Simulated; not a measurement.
Process, species as SMILES: CC(C)O [propan-2-ol] → [CH2]C(C)O + H atom (the C-H bond breaks)

Quantity: bond dissociation energy (enthalpy at 298 K), in kcal/mol. Conventions: frozen cores in correlated levels; 6-31G* and kin with 6d, 5d where marked; spin-orbit terms left out; no dispersion term unless named; non-relativistic; 6-311+G** with 5d; open shells spin-unrestricted; LANL2DZ all-electron up to Ne. CBS marks a two-point X^-3 extrapolation of the correlation energy; Hartree-Fock from the larger set. The bracket is a focal-point correction in the basis named. First-principles rows: single points at B3LYP-D3(BJ) geometries, with unscaled harmonic terms from B3LYP/6-31G* at its own minima.

Coupled cluster is a level with limits of its own, used here on species with T1 under 0.025 (0.045 for open shells) and stable references: RI-MP2/CBS(cc-pVTZ,cc-pVQZ)+[CCSD(T)-MP2]/cc-pVDZ.

Value to compare with, RI-MP2/CBS(cc-pVTZ,cc-pVQZ)+[CCSD(T)-MP2]/cc-pVDZ: 103.9 kcal/mol.

| level | program | bond dissociation energy (enthalpy at 298 K) (kcal/mol) | difference |
|---|---|---|---|
| B3LYP/STO-3G | unnamed code | 130.4 | 26.5 |
| B3LYP/3-21G | unnamed code | 103.9 | 0.0 |
| B3LYP/LANL2DZ | unnamed code | 101.2 | -2.7 |
| B3LYP/6-31G | unnamed code | 101.5 | -2.4 |
| B3LYP/6-31G* | unnamed code | 101.7 | -2.2 |
| B3LYP/6-31+G* | unnamed code | 100.6 | -3.3 |
| B3LYP/6-31G** | unnamed code | 102.3 | -1.6 |
| B3LYP/def2-SVP | unnamed code | 100.2 | -3.7 |
| B3LYP/cc-pVDZ | unnamed code | 99.5 | -4.4 |
| B3LYP/6-311+G** | unnamed code | 100.0 | -3.9 |
| B3LYP/def2-TZVPD | unnamed code | 99.8 | -4.1 |

Among the 10 habitual levels, B3LYP/STO-3G lies farthest from RI-MP2/CBS(cc-pVTZ,cc-pVQZ)+[CCSD(T)-MP2]/cc-pVDZ (26.5 kcal/mol) and B3LYP/3-21G nearest (0.0); 1 of 10 lie above it, and their mean absolute difference is 5.1 kcal/mol, the median 3.0. One case shows no general order.

The sets are all those run for this method; runs whose electronic state is in doubt are left out.
